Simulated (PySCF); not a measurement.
Gas-phase reaction: 2 TiCl4 + 4 H + N2H2 ⇌ 2 TiCl4.NH3

Computed with PySCF (xtb for GFN2) and rigid-rotor harmonic-oscillator thermochemistry at 1 bar. † marks an energy on the PBE0/def2-TZVP geometry and frequencies; other levels use their own. 6-31G* has spherical d functions here. Open shells (unrestricted): H (multiplicity 2); the rest are closed-shell singlets. GFN2 has no spin-polarisation term. B3LYP is the form with VWN-RPA correlation. Adducts (TiCl4.NH3) have no counterpoise correction, and HF, PBE, BLYP, B3LYP and PBE0 lack dispersion. TiCl4.NH3: computed as isolated molecules; such fragments, hydroxides, amides, oligomers or adducts are transient or little studied in the gas. The harmonic model lacks anharmonicity and excited electronic states, which grow with temperature; levels with a mode under 35 cm⁻¹ are left out. Soft modes under 120 cm⁻¹ make the harmonic entropy rough for TiCl4, TiCl4.NH3.

ΔH° and ΔS° at 298 K: B3LYP/6-31G* -1270 kJ, -563 J/K; B3LYP/def2-TZVP† -1241 kJ, -560 J/K; GFN2-xTB -1525 kJ, -550 J/K.

### Question
With the heat capacities included, give log10 K (1 bar) at 500, 800, 1400, 1800, 2500 K from B3LYP/6-31G*, B3LYP/def2-TZVP†, GFN2-xTB.

### Answer
```tsv
T (K)	B3LYP/6-31G*	B3LYP/def2-TZVP†	GFN2-xTB
500	103.0	100.2	130.4
800	53.0	51.3	70.4
1400	17.1	16.3	27.5
1800	6.5	5.9	14.9
2500	-3.8	-4.2	2.5
```
